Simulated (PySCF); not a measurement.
Gas-phase reaction: 2 CH3SiH3 + 2 CHCl → 2 SiH4 + Cl2 + C4H6 (butadiene)

Energies from PySCF, thermal terms from the rigid-rotor harmonic-oscillator model, ideal gas at 1 bar. † marks an energy on the PBE0/def2-TZVP geometry and frequencies; other levels use their own. 6-31G* has spherical d functions here. All species are closed-shell singlets.

HF/6-31G* gives ΔH°(298 K) = -366 kJ.

**Question.** What do PBE/def2-TZVP†, LDA/def2-TZVP†, M06-2X/def2-TZVP† give?

**Answer.** PBE/def2-TZVP†: -425 kJ; LDA/def2-TZVP†: -466 kJ; M06-2X/def2-TZVP†: -417 kJ. For scale, ΔH°(298 K) is -366 kJ at this level, -400 kJ at ωB97M-V/def2-TZVP†, and runs from -534 to -366 kJ over the 20 levels computed († marks an energy on the PBE0/def2-TZVP geometry).
